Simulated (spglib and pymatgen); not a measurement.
```cif
data_Ho16Mg8S32
_chemical_formula_sum 'Ho16 Mg8 S32'
_space_group_name_H-M_alt 'Fd-3m :1'
_space_group_IT_number 227
_space_group_name_Hall 'F 4d 2 3 -1d'
_cell_length_a 11.08636
_cell_length_b 11.08636
_cell_length_c 11.08636
_cell_angle_alpha 90.000
_cell_angle_beta 90.000
_cell_angle_gamma 90.000
loop_
_atom_site_label
_atom_site_type_symbol
_atom_site_symmetry_multiplicity
_atom_site_Wyckoff_symbol
_atom_site_fract_x
_atom_site_fract_y
_atom_site_fract_z
_atom_site_occupancy
Ho1 Ho 16 d 0.62500 0.62500 0.62500 1
Mg1 Mg 8 a 0.00000 0.00000 0.00000 1
S1 S 32 e 0.37990 0.37990 0.37990 1
```

Task: Decompose the zone-centre vibrations into irreducible representations and say which are IR or Raman active.

Result: Point group m-3m, 14 atoms in the primitive cell, 42 modes. Γ = A1g + Eg + T1g + 3T2g + 2A2u + 2Eu + 5T1u + 2T2u. Acoustic: T1u. IR active: 4T1u. Raman active: A1g + Eg + 3T2g. Silent: T1g + 2A2u + 2Eu + 2T2u. (Labels as in phonopy's character tables, standard setting.)

The structure is the DFT-relaxed one (GGA, GGA+U or r2SCAN) of Materials Project entry mp-1232270. Worked out with spglib and pymatgen to 0.01 Å.
